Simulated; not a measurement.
DFT, PBE, plane waves, the program's default PAW files: diamond-structure Si, atoms displaced (Si16), 16 atoms. Basis and mesh were picked for this test and aren't claimed converged.

```yaml
cell: 7.68, 7.68, 7.68 Å; 60, 60, 60°
distance_to_the_nearest_atom: 2.26 to 2.34 Å
task: single point
k mesh: 4×4×4
hamiltonian.xc: pbe
kind_of_files: paw
scf.occupations.method: fixed
output.forces: true
accuracy: medium (default)
basis.precision: auto (default)
basis.xc_grid: 2 (default)
scf.eigensolver.kind: auto (default)
scf.mixing.algorithm: auto (default)
scf.mixing.preconditioner: auto (default)
scf.convergence.dr2_threshold: 3.20383e-07 (default)
scf.lower_state_search: light (default)
k-points after symmetry: 36
bands_at_the_start: 48
electrons: 64
plane waves at Γ: 6231
cutoff (eV): 420
FFT grid: 54×54×54
symmetry_operations: 1
```

Machine: one whole node with four NVIDIA GB200 cards and two Grace (Neoverse V2) sockets of 72 cores, of which 136 in all may be used; each card has its host threads on the socket beside it.

Times are medians of repeated runs, from launch to exit, start-up of the cards included. No other job ran on the node; its own services took about 4 cores, and under one core (or 1.5 %) of those that a run was pinned to. Processes are pinned to neighbouring cores unless said otherwise. The build: release build for Arm (Neoverse V2), with CUDA, one process with threads; another build can shift the numbers. Scratch files lie in a memory file system.

Many jobs like this one are to be run. Ways to fill the node:
- 136 CPU threads, no card
- 4 copies of 1 card, 32 host threads
- 2 copies of 2 cards, 64 host threads
- 4 cards, 128 host threads
- 4 copies of 34 CPU threads, no card

Which way finishes the most jobs an hour?

4 copies of 34 CPU threads, no card: 11000 jobs an hour. At the low end 4 cards, 128 host threads gives 970. Alone on the node a one-card run takes 1.2 s, beside three others 3.9 s; the program's phases hold 0.35 s and 0.53 s of these, launch, set-up ahead of the first cycle and exit 0.79 s and 2.7 s (of the first copy).

```json
[
 {"way": "4 copies of 34 CPU threads, no card", "time till all copies end": "1.3 s", "in the phases": "1.1 s", "jobs an hour": "11000"},
 {"way": "4 copies of 1 card, 32 host threads", "time till all copies end": "3.9 s", "in the phases": "0.53 s", "jobs an hour": "3700"},
 {"way": "136 CPU threads, no card", "time till all copies end": "1.3 s", "in the phases": "1.0 s", "jobs an hour": "2900"},
 {"way": "2 copies of 2 cards, 64 host threads", "time till all copies end": "3.6 s", "in the phases": "0.26 s", "jobs an hour": "2000"},
 {"way": "4 cards, 128 host threads", "time till all copies end": "3.7 s", "in the phases": "0.32 s", "jobs an hour": "970"}
]
```

Keys are those of the program.
